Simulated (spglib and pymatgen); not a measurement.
Space group Pnma (No. 62); a = 10.095 Å, b = 6.625 Å, c = 8.213 Å, α = β = γ = 90.00°

| atom | site | symmetry | x | y | z |
|---|---|---|---|---|---|
| Cs | 4c | .m. | 0.1703 | 0.2500 | 0.6341 |
| Te | 4c | .m. | 0.0674 | 0.2500 | 0.1383 |
| F | 8d | 1 | 0.1352 | 0.0469 | 0.9792 |
| F | 8d | 1 | 0.0694 | 0.0365 | 0.3079 |
| F | 4c | .m. | 0.2497 | 0.2500 | 0.1942 |

Question: Do the factor-group analysis of the Γ-point phonons.

Answer: Point group mmm, 28 atoms in the primitive cell, 84 modes. Γ = 12Ag + 9B1g + 12B2g + 9B3g + 9Au + 12B1u + 9B2u + 12B3u. Acoustic: B1u + B2u + B3u. IR active: 11B1u + 8B2u + 11B3u. Raman active: 12Ag + 9B1g + 12B2g + 9B3g. Silent: 9Au. (Labels as in phonopy's character tables, standard setting.)

The structure is the DFT-relaxed one (GGA, GGA+U or r2SCAN) of Materials Project entry mp-541628. Analysis: spglib and pymatgen, 0.01 Å.
